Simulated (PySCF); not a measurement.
PySCF input (M06-2X/6-311+G**):

```python
from pyscf import gto, dft

mol = gto.M(
    atom='''
    Si   -1.06488950   -0.03008857    0.17411928
    Si    1.06488950    0.03008857   -0.17411928
    H    -1.88454236    1.15411193   -0.15952218
    H    -1.79365722   -1.30036191   -0.02782494
    H     1.88454236   -1.15411193    0.15952218
    H     1.79365722    1.30036191    0.02782494
    ''',
    basis='6-311+g**',
    charge=0,
    spin=0,
    verbose=4,
)

mf = dft.RKS(mol, xc='m062x')
mf.grids.level = 4
mf.conv_tol = 1e-9
mf.max_cycle = 100
mf.max_memory = 1500
mf.kernel()
if not mf.converged:
    mf = mf.newton()
    mf.kernel(mf.make_rdm1())
mf.dip_moment()
```

Output:

```
PySCF version 2.14.0

[INPUT] verbose = 4
[INPUT] num. atoms = 6
[INPUT] num. electrons = 32
[INPUT] charge = 0
[INPUT] spin (= nelec alpha-beta = 2S) = 0
[INPUT] symmetry False subgroup None
[INPUT] Mole.unit = angstrom
[INPUT] Symbol           X                Y                Z      unit          X                Y                Z       unit  Magmom
[INPUT]  1 Si    -1.064889500000  -0.030088570000   0.174119280000 AA   -2.012349507925  -0.056859156780   0.329037752206 Bohr   0.0
[INPUT]  2 Si     1.064889500000   0.030088570000  -0.174119280000 AA    2.012349507925   0.056859156780  -0.329037752206 Bohr   0.0
[INPUT]  3 H     -1.884542360000   1.154111930000  -0.159522180000 AA   -3.561268930541   2.180955464793  -0.301453230994 Bohr   0.0
[INPUT]  4 H     -1.793657220000  -1.300361910000  -0.027824940000 AA   -3.389520907149  -2.457327872716  -0.052581516032 Bohr   0.0
[INPUT]  5 H      1.884542360000  -1.154111930000   0.159522180000 AA    3.561268930541  -2.180955464793   0.301453230994 Bohr   0.0
[INPUT]  6 H      1.793657220000   1.300361910000   0.027824940000 AA    3.389520907149   2.457327872716   0.052581516032 Bohr   0.0

nuclear repulsion = 78.4326618550612
number of shells = 44
number of NR pGTOs = 130
number of NR cGTOs = 84
basis = 6-311+g**
ecp = {}

******** <class 'pyscf.dft.rks.RKS'> ********
method = RKS
initial guess = minao
damping factor = 0
level_shift factor = 0
DIIS = <class 'pyscf.scf.diis.CDIIS'>
diis_start_cycle = 1
diis_space = 8
diis_damp = 0
SCF conv_tol = 1e-09
SCF conv_tol_grad = None
SCF max_cycles = 100
direct_scf = True
direct_scf_tol = 1e-13
XC library pyscf.dft.libxc version 7.1.2
    S. Lehtola, C. Steigemann, M. J. T. Oliveira, and M. A. L. Marques,  SoftwareX 7, 1–5 (2018)
XC functionals = m062x
    Y. Zhao and D. G. Truhlar,  Theor. Chem. Acc. 120, 215 (2008)
    Y. Zhao and D. G. Truhlar,  Theor. Chem. Acc. 120, 215 (2008)
radial grids:
    Treutler-Ahlrichs [JCP 102, 346 (1995); DOI:10.1063/1.469408] (M4) radial grids

becke partition: Becke, JCP 88, 2547 (1988); DOI:10.1063/1.454033
pruning grids: <function nwchem_prune>
grids dens level: 4
symmetrized grids: False
atomic radii adjust function: <function treutler_atomic_radii_adjust>
small_rho_cutoff = 0
Set gradient conv threshold to 3.16228e-05
Initial guess from minao.
tot grids = 120672
init E= -581.147131944953
  HOMO = -0.210326534937649  LUMO = -0.0854955101236805  gap/eV = 3.39683
cycle= 1 E= -581.266939990875  delta_E= -0.12  |g|= 0.154  |ddm|= 1.75
  HOMO = -0.261496175162779  LUMO = -0.063312082126141  gap/eV = 5.39286
cycle= 2 E= -581.272191485316  delta_E= -0.00525  |g|= 0.0562  |ddm|= 0.165
  HOMO = -0.253269585646234  LUMO = -0.0549579359554728  gap/eV = 5.39633
cycle= 3 E= -581.272582046805  delta_E= -0.000391  |g|= 0.0108  |ddm|= 0.0551
  HOMO = -0.25415454121718  LUMO = -0.0551382606538875  gap/eV = 5.41551
cycle= 4 E= -581.272618376628  delta_E= -3.63e-05  |g|= 0.00219  |ddm|= 0.0198
  HOMO = -0.253759983665012  LUMO = -0.0549971812865638  gap/eV = 5.40861
cycle= 5 E= -581.272620220279  delta_E= -1.84e-06  |g|= 0.000448  |ddm|= 0.00434
  HOMO = -0.253900717674384  LUMO = -0.0550969335206101  gap/eV = 5.40973
cycle= 6 E= -581.272620320672  delta_E= -1e-07  |g|= 7.31e-05  |ddm|= 0.0013
  HOMO = -0.253879385421912  LUMO = -0.0550778803739101  gap/eV = 5.40966
cycle= 7 E= -581.272620324644  delta_E= -3.97e-09  |g|= 1.3e-05  |ddm|= 0.000305
  HOMO = -0.253881632882894  LUMO = -0.0550799150000448  gap/eV = 5.40967
cycle= 8 E= -581.272620324822  delta_E= -1.78e-10  |g|= 1.84e-06  |ddm|= 8.34e-05
  HOMO = -0.253881429483641  LUMO = -0.0550796890158666  gap/eV = 5.40967
Extra cycle  E= -581.272620324824  delta_E= -2.05e-12  |g|= 7.1e-07  |ddm|= 5.92e-06
converged SCF energy = -581.272620324824
Dipole moment(X, Y, Z, Debye):  0.00000,  0.00000, -0.00000
```

The geometry given is a B3LYP-D3(BJ)/def2-TZVP minimum.
